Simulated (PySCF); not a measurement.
Gas-phase reaction: GeCl₃ + GeO₂ = 2 GeO + 3 Cl

Energies from PySCF (xtb for GFN2), thermal terms from the rigid-rotor harmonic-oscillator model, ideal gas at 1 bar. † marks an energy on the PBE0/def2-TZVP geometry and frequencies; other levels use their own. MP2 freezes the core. 6-31G* has spherical d functions here. Open shells (unrestricted): GeCl₃ (multiplicity 2), Cl (multiplicity 2); the rest are closed-shell singlets. GFN2 has no spin-polarisation term. Spin-orbit splitting is ignored; it lowers the true energy and changes the entropy of Cl. B3LYP is the form with VWN-RPA correlation. Ge: all electrons, no relativistic terms. GeCl₃, GeO₂: computed as isolated molecules; such fragments, hydroxides, amides, oligomers or adducts are transient or little studied in the gas. MP2 isn't extrapolated to the basis-set limit.

```json
[
 {"level": "B3LYP/6-31G*", "ΔH°(298 K), kJ": "___"},
 {"level": "GFN2-xTB", "ΔH°(298 K), kJ": "610"},
 {"level": "MP2/def2-TZVPP†", "ΔH°(298 K), kJ": "670"},
 {"level": "PBE0/def2-QZVP†", "ΔH°(298 K), kJ": "___"},
 {"level": "ωB97X-V/def2-TZVP†", "ΔH°(298 K), kJ": "658"}
]
```

Problem. What belongs in the gaps?

Solution. 
- B3LYP/6-31G*, ΔH°(298 K), kJ: 553
- PBE0/def2-QZVP†, ΔH°(298 K), kJ: 670
